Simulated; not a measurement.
Input and output of a self-consistent single point for SnPt (P1, 4 atoms in the cell) (unnamed code)

Method of the run: LDA (PW92), PAW files made with PBE (plane waves; the unnamed code).

This input was run:

Input for the unnamed code:
```yaml
# SnPt
crystal:
  lattice:
    - [4.14407000, 0.00000000, 0.00000000]
    - [-2.07203500, 3.58887000, 0.00000000]
    - [0.00000000, 0.00000000, 5.47558000]
  atoms:
    - { symbol: Sn, position_ang: [2.04303273, 1.17629162, 4.07460358] }
    - { symbol: Sn, position_ang: [-0.02727627, 2.43620391, 1.37611729] }
    - { symbol: Pt, position_ang: [0.00713194, -0.04605238, 2.72190534] }
    - { symbol: Pt, position_ang: [0.04914453, 0.02243044, 0.04073832] }
kpoints:
  mp_grid: { grid: [5, 5, 4] }
hamiltonian:
  xc: lda
  pseudopotentials: { paw: { folder: ./paw }, kind: paw }
scf:
  occupations: { method: fermi_dirac, width: 0.1 }
output:
  forces: true
  eigenvalues: true
  stress: true
```

The program printed (abridged):

```
WARN basis.ecutwfc = 420 eV, the default
WARN dft: RAYON_NUM_THREADS=1 ignored (pool sized by the plan → 1); use --threads N
Pseudopotentials: kind: paw
Pseudopotential: Sn, paw, valence charge 14
Pseudopotential: Pt, paw, valence charge 18
Crystal: 4 atoms, lattice volume = 81.436 Å³
Basis set: ecut = 420 eV, 1579 PW (Γ)
Bands: 39, of which v1, the nominal top of the filled ones, is band 32 counted from 1 (31 counted from 0)
Symmetry: 1 space group operations
Space group: P1 (ITA 1), of the structure as read, at distance tolerance 4.3e-5 Å
k-points: 51 of 100 (time reversal used)
PAW frozen core: Sn, regenerated for the run's functional, and the local potential with it
PAW frozen core: Pt, regenerated for the run's functional, and the local potential with it
Initial density: superposition of atomic densities (chi_scale 0.1, normalization cell, long waves kept (reshape's long-wave potential 0.00 eV rms))
Initial wavefunctions: pseudopotential atomic-orbital guess
Eigensolver: davidson
Functional: x = slater, c = lda
SCF iter   1: F=—  HF=-36255.953230 eV  |F-HF|=—  |Δ(HF+E_count)|=         —  Δρ=9.01e-2  dr2=8.54e0  ethr=3.10e-3  ⟨swp⟩=6.8  Hψ=8026  notcnv=0  defer=7
all-band conjugate gradients solve this SCF's bands
preconditioner: auto → Kerker (q_TF=auto, 2.621 Å⁻¹)
SCF iter   2: F=—  HF=-36254.474800 eV  |F-HF|=—  |Δ(HF+E_count)|=    1.48e0  Δρ=4.26e-2  dr2=1.96e0  ethr=3.10e-3  ⟨swp⟩=2.0  Hψ=3241  notcnv=0  defer=40
SCF iter   3: F=—  HF=-36254.068210 eV  |F-HF|=—  |Δ(HF+E_count)|=   4.07e-1  Δρ=6.23e-3  dr2=3.21e-2  ethr=3.07e-3  ⟨swp⟩=2.0  Hψ=2832  notcnv=0  defer=40
SCF iter   4: F=—  HF=-36254.062596 eV  |F-HF|=—  |Δ(HF+E_count)|=   5.61e-3  Δρ=8.46e-4  dr2=7.87e-4  ethr=5.02e-5  ⟨swp⟩=2.7  Hψ=3944  notcnv=0  defer=37
SCF iter   5: F=—  HF=-36254.062388 eV  |F-HF|=—  |Δ(HF+E_count)|=   2.08e-4  Δρ=3.00e-4  dr2=1.44e-4  ethr=1.23e-6  ⟨swp⟩=2.1  Hψ=3098  notcnv=0  defer=37
SCF iter   6: F=—  HF=-36254.062339 eV  |F-HF|=—  |Δ(HF+E_count)|=   4.86e-5  Δρ=9.53e-5  dr2=8.52e-6  ethr=2.24e-7  ⟨swp⟩=2.0  Hψ=3128  notcnv=0  defer=37
SCF iter   7: F=—  HF=-36254.062345 eV  |F-HF|=—  |Δ(HF+E_count)|=   5.48e-6  Δρ=3.11e-5  dr2=1.34e-6  ethr=1.33e-8  ⟨swp⟩=2.0  Hψ=2575  notcnv=0  defer=37
SCF iter   8: F=—  HF=-36254.062345 eV  |F-HF|=—  |Δ(HF+E_count)|=   1.84e-7  Δρ=9.98e-6  dr2=1.57e-7  ethr=2.09e-9  ⟨swp⟩=2.3  Hψ=3141  notcnv=0  defer=37
SCF iter   9: F=-36254.062344 eV  HF=-36254.062344 eV  |F-HF|=8.66e-10  |Δ(HF+E_count)|=   2.27e-8  Δρ=2.78e-6  dr2=6.07e-9  ethr=1.56e-10  ⟨swp⟩=9.0  Hψ=7760  notcnv=0
SCF 1 converged in 9 iterations: F = -36254.062344 eV  dr2 = 6.07e-9
SCF converged after 9 iterations
Free energy (F): -36254.062344 eV
Harris-Foulkes:  -36254.062344 eV  (|F-HF|=8.66e-10)
Internal energy: -36254.021040 eV  (E = F + TS)
E sigma→0 (E₀):  -36254.041692 eV
Entropy (-TS):   -0.041304 eV (-10.326 meV/atom)
Fermi energy:    15.601428 eV
--- Per-component energies (eV) ---
  E_band       = -577.223114
  E_kinetic    = 1537.890864
  E_local      = -5827.797074  (includes V_loc(G=0)·N_el)
  E_nonlocal   = 720.940935
  E_hartree    = 2501.337932
  E_xc         = -714.151943
  E_vxc        = -707.395489  (∫ρ·V_xc dr)
  E_paw        = -26867.409633  (= ΣΔE_a)
  E_vpaw       = -1303.541827  (= ΣTr[D̂ρ^β])
  E_aug_tail   = 0.002711  (compensation charges beyond the density's cutoff)
  E_ewald      = -7606.612431
  E_core_change = 1.777598  (= ΣΔE_core)
  E_smearing   = -0.041304  (= −TS)
  E_closure    = -0.000000  (closes the sum)
  Σ components = -36254.062344   (vs F -36254.062344, Δ=0.00e0)
--- Forces (eV/Å), atoms counted from 1 ---
  atom   1  Sn     0.32961005     0.09469890     0.21955288
  atom   2  Sn     0.43043285    -0.42541677    -0.09656329
  atom   3  Pt    -0.31568558     0.26404309     0.58492122
  atom   4  Pt    -0.44435796     0.06667635    -0.70791126
  max |Σ_I F_I| component: 1.56e-6 eV/Å
--- Stress (GPa, compression-positive) ---
       -3.409516      -0.186227       0.003748
       -0.186227      -5.228897      -0.130916
        0.003748      -0.130915      -5.426763
  P = ⅓ Tr σ = -4.6884 GPa (-46.884 kbar)
  The stress holds the Pulay correction. Without it, at fixed plane waves, as pw.x and ABINIT print it: P = -4.7145 GPa
--- Band table (eV; the first three rows and the last of 51) ---
  k-point 0: bands = ["-83.2132", "-83.1487", "-37.4867", "-37.2572", "-37.2286", "-37.1860", "-37.1797", "-37.1507", "-5.8637", "-5.8588", "-5.8137", "-5.8094", "-5.8076", "-5.7885", "-5.7853", "-5.7839", "-5.7722", "-5.7641", "4.3225", "9.0854", [...]
  k-point 1: bands = ["-83.2129", "-83.1490", "-37.4473", "-37.2560", "-37.2309", "-37.2219", "-37.1811", "-37.1530", "-5.8532", "-5.8500", "-5.8164", "-5.8123", "-5.8058", "-5.7899", "-5.7863", "-5.7851", "-5.7766", "-5.7714", "4.6796", "7.3106", [...]
  k-point 2: bands = ["-83.2125", "-83.1494", "-37.3799", "-37.2948", "-37.2545", "-37.2251", "-37.1825", "-37.1547", "-5.8349", "-5.8309", "-5.8268", "-5.8253", "-5.8033", "-5.7919", "-5.7892", "-5.7872", "-5.7794", "-5.7777", "5.6149", "5.8118", [...]
  k-point 50: bands = ["-83.2129", "-83.1490", "-37.4470", "-37.2575", "-37.2313", "-37.2221", "-37.1825", "-37.1536", "-5.8545", "-5.8383", "-5.8305", "-5.8103", "-5.7980", "-5.7901", "-5.7765", "-5.7730", "-5.7675", "-5.7634", "6.1320", "7.5626", [...]
```

The run converged in 9 iterations.

The starting cell comes from a database of computed structures (which also holds hypothetical and non-ambient phases and stackings), without a prior relaxation at this level. Its atoms were displaced at random from the sites of space group no. 194. Spin-orbit coupling is off. Spin polarisation is off. With a pressure of about -5 GPa the cell is away from its equilibrium volume at this level. The unnamed code's pressure includes its estimate of the finite-basis (Pulay) stress.
